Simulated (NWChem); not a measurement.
|  | SMILES | formula | geometry optimised at |
|---|---|---|---|
| A | NB(N)Cl | BN2H4Cl | PBE-D3(BJ)/def2-SVP |
| B | O=C([SiH3])O[SiH3] | CH6O2Si2 | B3LYP/6-31G* (spherical d) |
| C | C=CCCCl | C4H7Cl | PBE0/def2-SVP |
| D | [SiH]I | SiHI, singlet | PBE0-D3(BJ)/def2-TZVP |

**Question.** Rank by dipole moment, lowest first, as NWChem gives it at RPBE/def2-SVP; def2 core potentials past Kr. Flexible species stand in one conformer each, which need not be the lowest.

**Answer.** D (0.60 D), B (1.20 D), C (1.65 D), A (2.86 D)
